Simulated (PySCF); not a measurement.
Gas-phase reaction: SnH4 + 2 HCl ⇌ SnCl2 + 6 H

Computed with PySCF and rigid-rotor harmonic-oscillator thermochemistry at 1 bar. † marks an energy on the PBE0/def2-TZVP geometry and frequencies; other levels use their own. MP2 and CCSD(T) freeze the core. Open shells (unrestricted): H (multiplicity 2); the rest are closed-shell singlets. Sn: scalar-relativistic def2 core potential, no spin-orbit coupling. MP2 isn't extrapolated to the basis-set limit; its ΔH°(298 K) is 1024.1 kJ in def2-SVP and 1050.2 kJ in def2-TZVPP. CCSD(T) isn't extrapolated to the basis-set limit; its ΔH°(298 K) is 1099.3 kJ in def2-SVP and 1142.4 kJ in def2-TZVPP. The harmonic model lacks anharmonicity and excited electronic states, which grow with temperature; levels with a mode under 35 cm⁻¹ are left out. Soft modes under 120 cm⁻¹ make the harmonic entropy rough for SnCl2.

```json
[
 {"level": "CCSD(T)/def2-TZVPP†", "ΔE electronic, kJ": "1219", "ΔH°(298 K), kJ": "1142", "ΔS°(298 K), J/K": "392", "ΔG°(600 K), kJ": "900"},
 {"level": "MP2/def2-TZVPP†", "ΔE electronic, kJ": "1127", "ΔH°(298 K), kJ": "1050", "ΔS°(298 K), J/K": "392", "ΔG°(600 K), kJ": "807"},
 {"level": "PBE/def2-SVP", "ΔE electronic, kJ": "1115", "ΔH°(298 K), kJ": "1042", "ΔS°(298 K), J/K": "392", "ΔG°(600 K), kJ": "799"},
 {"level": "PBE/def2-TZVP†", "ΔE electronic, kJ": "1130", "ΔH°(298 K), kJ": "1052", "ΔS°(298 K), J/K": "392", "ΔG°(600 K), kJ": "810"},
 {"level": "PBE0/def2-QZVP†", "ΔE electronic, kJ": "1157", "ΔH°(298 K), kJ": "1080", "ΔS°(298 K), J/K": "392", "ΔG°(600 K), kJ": "837"},
 {"level": "PBE0/def2-SVP†", "ΔE electronic, kJ": "1142", "ΔH°(298 K), kJ": "1064", "ΔS°(298 K), J/K": "392", "ΔG°(600 K), kJ": "822"}
]
```
ΔH° is lowest at PBE/def2-SVP and highest at CCSD(T)/def2-TZVPP†. No reference value is set beside these.
